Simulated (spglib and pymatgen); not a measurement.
Space group P2₁/c (No. 14); a = 5.038 Å, b = 8.331 Å, c = 8.717 Å, α = γ = 90.00°, β = 120.78°

```tsv
atom	site	symmetry	x	y	z
Co	4e	1	0.5194	0.3607	0.1143
Co	2b	-1	0.5000	0.5000	0.5000
P	4e	1	0.1555	0.1943	0.1957
O	4e	1	0.3118	0.0795	0.3567
O	4e	1	0.2185	0.1423	0.0493
O	4e	1	0.8074	0.1952	0.1259
O	4e	1	0.3033	0.3634	0.2541
```

Question: Which reflections appear in the electron diffraction pattern down [100]?

Answer: one of each Friedel pair, out to 0.48 1/Å (kinematic intensities, thin crystal, no double diffraction; above 0.5 % of the strongest):

```csv
hkl,g (1/Å),d (Å),I (%)
011,0.180,5.570,2.9
0 1 -1,0.180,5.570,2.9
020,0.240,4.166,14
002,0.267,3.745,1.2
012,0.293,3.416,100
0 1 -2,0.293,3.416,100
022,0.359,2.785,24
0 2 -2,0.359,2.785,24
031,0.384,2.604,2.7
0 3 -1,0.384,2.604,2.7
013,0.418,2.392,23
0 1 -3,0.418,2.392,23
032,0.448,2.231,1.5
0 3 -2,0.448,2.231,1.5
040,0.480,2.083,26
```

Coordinates from mp-19264 of the Materials Project (computed, not measured). (spglib and pymatgen; tolerance 0.01 Å.)
